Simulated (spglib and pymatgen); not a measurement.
A powder of V4Co2N is cubic.

Simulated powder pattern, Fe Kα, λ = 1.93735 Å (kinematic, ideal powder, no thermal factors, no anomalous dispersion; the 18 strongest lines at most, above 1 %, up to 2θ = 90°):

| 2θ (°) | I/Imax (%) |
|---|---|
| 17.85 | 7.0 |
| 29.35 | 1.4 |
| 36.15 | 1.2 |
| 41.98 | 2.1 |
| 45.96 | 4.1 |
| 52.05 | 30 |
| 55.47 | 100 |
| 60.88 | 22 |
| 63.99 | 3.7 |
| 65.01 | 12 |
| 72.89 | 4.4 |
| 76.70 | 3.5 |
| 79.52 | 5.3 |
| 84.17 | 2.2 |
| 86.93 | 2.7 |

Task: What lattice and cell parameters give these lines?

Result: With 1/d² = (h² + k² + l²)/a², the values of sin²θ stand in the ratios 3 : 8 : 12 : 16 : 19 : 24 : 27 : 32 : 35 : 36 : 44 : 48 : 51 : 56 : 59. Centring F, a = 10.8158 Å, b = 10.8158 Å, c = 10.8158 Å, α = 90.00°, β = 90.00°, γ = 90.00°. Lines: 17.85° (111), 29.35° (220), 36.15° (222), 41.98° (400), 45.96° (331), 52.05° (422), 55.47° (511)+(333), 60.88° (440), 63.99° (531), 65.01° (442), 72.89° (622), 76.70° (444), 79.52° (711)+(551), 84.17° (642), 86.93° (731)+(553). The structure behind the pattern has space group Fd-3m, origin choice 1 (No. 227); the lines alone need not fix it.

The structure is the DFT-relaxed one (GGA, GGA+U or r2SCAN) of Materials Project entry mp-1194044. Worked out with spglib and pymatgen to 0.01 Å.
